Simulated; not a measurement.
A set of related cells and their volume per atom.

Cell A: LaWN3 (R3c), 10 atoms in the cell; this is a cell whose start was taken from, or built on, an entry of a structure database, and that this text hasn't matched to a measured one; spin state with PBE: run without spin, k-point mesh 8×8×8 on the run's own vectors.
```
LaWN3
1.0
    2.85113     1.64610     4.64905
   -2.85113     1.64610     4.64905
    0.00000    -3.29220     4.64905
La W N
2 2 6
Direct
  0.53529   0.53529   0.53529
  0.03529   0.03529   0.03529
  0.78430   0.78430   0.78430
  0.28430   0.28430   0.28430
  0.10505   0.55521   0.00184
  0.00184   0.10505   0.55521
  0.55521   0.00184   0.10505
  0.60505   0.50184   0.05521
  0.50184   0.05521   0.60505
  0.05521   0.60505   0.50184
```

Cell B: LaWN3 (P2₁/m), 10 atoms in the cell; this is a cell whose start was taken from, or built on, an entry of a structure database, and that this text hasn't matched to a measured one; spin state with PBE: run without spin, k-point mesh 10×6×6 on the run's own vectors.
```
CELL_PARAMETERS angstrom
      0.00000    -3.88473     0.00000
     -5.86146     0.00000     0.00437
      2.65541     0.00000    -7.56175
ATOMIC_POSITIONS crystal
  La 0.75000 0.75558 0.81374
  La 0.25000 0.24442 0.18626
  W  0.75000 0.85783 0.33181
  W  0.25000 0.14217 0.66819
  N  0.75000 0.95914 0.13443
  N  0.25000 0.04086 0.86557
  N  0.75000 0.02614 0.60932
  N  0.25000 0.97386 0.39068
  N  0.75000 0.53255 0.26150
  N  0.25000 0.46745 0.73850
```

Cell C: LaWN3 (Amm2), 10 atoms in the cell; this is a cell whose start was taken from, or built on, an entry of a structure database, and that this text hasn't matched to a measured one; metallic (partly filled levels) with PBE; spin state with PBE: run without spin, k-point mesh 8×6×6 on the run's own vectors.
```xyz
10
Lattice="-3.9581 0.0000 0.0000 0.0000 3.9296 4.3050 0.0000 3.9296 -4.3050" Properties=species:S:1:pos:R:3 pbc="T T T"
La    -1.9790     3.9296     1.0734
La    -1.9790     3.9296    -3.3990
W      0.0000     5.8404    -1.2825
W      0.0000     2.0189    -1.2825
N      0.0000     3.9296    -1.9316
N      0.0000     3.9296     2.9334
N      0.0000     2.2423     0.5164
N      0.0000     5.6169     0.5164
N     -1.9790     5.8603    -1.6569
N     -1.9790     1.9989    -1.6569
```

Computed with an electronic-structure code (plane waves, PAW), its PAW set soft_1. Each column's cells are at rest at that level. Cells are local rest points, mostly with their start's symmetry. The d electrons get no Hubbard U. The meshes named are those of the closing points.

Values (Å³):

```tsv
system	PBE
A	13.09
B	17.21
C	13.39
```

With PBE the value is lowest for A and highest for B.

The program is an electronic-structure code.
